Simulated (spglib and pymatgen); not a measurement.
```cif
data_Co6Si2
_chemical_formula_sum 'Co6 Si2'
_space_group_name_H-M_alt 'P63/mmc'
_space_group_IT_number 194
_space_group_name_Hall '-P 6c 2c'
_cell_length_a 4.97647
_cell_length_b 4.97647
_cell_length_c 3.97279
_cell_angle_alpha 90.000
_cell_angle_beta 90.000
_cell_angle_gamma 120.000
loop_
_atom_site_label
_atom_site_type_symbol
_atom_site_symmetry_multiplicity
_atom_site_Wyckoff_symbol
_atom_site_fract_x
_atom_site_fract_y
_atom_site_fract_z
_atom_site_occupancy
Co1 Co 6 h 0.33495 0.16748 0.25000 1
Si1 Si 2 c 0.33333 0.66667 0.25000 1
```

Problem. List the strongest reflections for Cu Kα radiation (λ = 1.54184 Å).

Solution. Simulated powder pattern, Cu Kα, λ = 1.54184 Å (kinematic, ideal powder, no thermal factors, no anomalous dispersion; the 30 strongest lines at most, above 1 %, up to 2θ = 90°):

| 2θ (°) | d (Å) | I/Imax (%) | hkl |
|---|---|---|---|
| 20.61 | 4.310 | 3.3 | (1 0 -1 0) |
| 30.61 | 2.921 | 9.3 | (1 0 -1 1) |
| 36.10 | 2.488 | 3.8 | (1 1 -2 0) |
| 41.92 | 2.155 | 25 | (2 0 -2 0) |
| 45.67 | 1.986 | 26 | (0002) |
| 48.03 | 1.894 | 100 | (2 0 -2 1) |
| 59.55 | 1.552 | 1.6 | (1 1 -2 2) |
| 61.53 | 1.507 | 1.9 | (2 1 -3 1) |
| 63.72 | 1.461 | 13 | (2 0 -2 2) |
| 76.58 | 1.244 | 15 | (2 2 -4 0) |
| 86.20 | 1.128 | 16 | (2 0 -2 3) |

The structure is the DFT-relaxed one (GGA, GGA+U or r2SCAN) of Materials Project entry mp-1079393. Worked out with spglib and pymatgen to 0.01 Å.
